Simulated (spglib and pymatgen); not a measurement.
Space group P3 (No. 143); a = b = 7.184 Å, c = 6.827 Å, α = β = 90.00°, γ = 120.00°

```tsv
atom	site	symmetry	x	y	z
Hg	1b	3..	0.3333	0.6667	0.5092
Hg	1a	3..	0.0000	0.0000	0.4722
Hg	1c	3..	0.6667	0.3333	0.4514
Br	3d	1	0.0115	0.3411	0.2456
Br	3d	1	0.3386	0.3281	0.7098
```

The cell is strained by -3 % along [111]; perpendicular directions and fractional coordinates are kept.

Give the symmetry of the changed crystal and its independent sites.

Triclinic, point group 1 (order 1, from 3), Pearson symbol aP9. (No energy is implied.) Sites in one of the equivalent settings:

Space group P1 (No. 1); a = 6.731 Å, b = 7.071 Å, c = 7.156 Å, α = 60.39°, β = 89.14°, γ = 88.26°

```
atom  site  symmetry       x       y       z
----  ----  --------  ------  ------  ------
Hg      1a         1  0.4908  0.6667  0.6667
Hg      1a         1  0.5278  0.0000  0.0000
Hg      1a         1  0.5486  0.3333  0.3333
Br      1a         1  0.7544  0.3411  0.6704
Br      1a         1  0.7544  0.6704  0.9885
Br      1a         1  0.7544  0.9885  0.3411
Br      1a         1  0.2902  0.6614  0.3281
Br      1a         1  0.2902  0.3281  0.0105
Br      1a         1  0.2902  0.0105  0.6614
```

Structure: Materials Project mp-571558, relaxed with DFT. (spglib and pymatgen; tolerance 0.01 Å.)
